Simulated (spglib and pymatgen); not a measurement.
```cif
data_Au3Fe3O6
_chemical_formula_sum 'Fe3 Au3 O6'
_space_group_name_H-M_alt 'R-3m :H'
_space_group_IT_number 166
_space_group_name_Hall '-R 3 2"'
_cell_length_a 3.04622
_cell_length_b 3.04622
_cell_length_c 18.50264
_cell_angle_alpha 90.000
_cell_angle_beta 90.000
_cell_angle_gamma 120.000
loop_
_atom_site_label
_atom_site_type_symbol
_atom_site_symmetry_multiplicity
_atom_site_Wyckoff_symbol
_atom_site_fract_x
_atom_site_fract_y
_atom_site_fract_z
_atom_site_occupancy
Fe1 Fe 3 a 0.00000 0.00000 0.00000 1
Au1 Au 3 b 0.00000 0.00000 0.50000 1
O1 O 6 c 0.00000 0.00000 0.38897 1
```

### Question
List the strongest reflections for neutron radiation (λ = 1.5401 Å).

### Answer
Simulated powder pattern, neutron, λ = 1.5401 Å (kinematic, ideal powder, no thermal factors, coherent scattering alone; the 30 strongest lines at most, above 1 %, up to 2θ = 90°):

```tsv
2θ (°)	d (Å)	I/Imax (%)	hkl
14.34	6.168	30	(0003)
28.92	3.084	17	(0006)
34.30	2.612	14	(1 0 -1 1)
35.34	2.537	100	(0 1 -1 2)
39.27	2.292	8.6	(1 0 -1 4)
42.01	2.148	33	(0 1 -1 5)
43.99	2.056	5.9	(0009)
52.56	1.739	92	(0 1 -1 8)
59.92	1.542	4.8	(0 0 0 12)
60.74	1.523	90	(1 1 -2 0)
61.11	1.515	73	(1 0 -1 10)
62.77	1.479	12	(1 1 -2 3)
68.65	1.366	23	(1 1 -2 6)
71.64	1.316	4.3	(0 2 -2 1)
72.27	1.306	31	(2 0 -2 2)
74.75	1.268	3.1	(0 2 -2 4)
75.87	1.253	13	(1 0 -1 13)
76.60	1.242	13	(2 0 -2 5)
77.26	1.234	1.6	(0 0 0 15)
77.98	1.224	15	(1 1 -2 9)
81.34	1.182	2.8	(0 1 -1 14)
84.45	1.146	48	(2 0 -2 8)
```

Coordinates from mp-996994 of the Materials Project (computed, not measured). (spglib and pymatgen; tolerance 0.01 Å.)
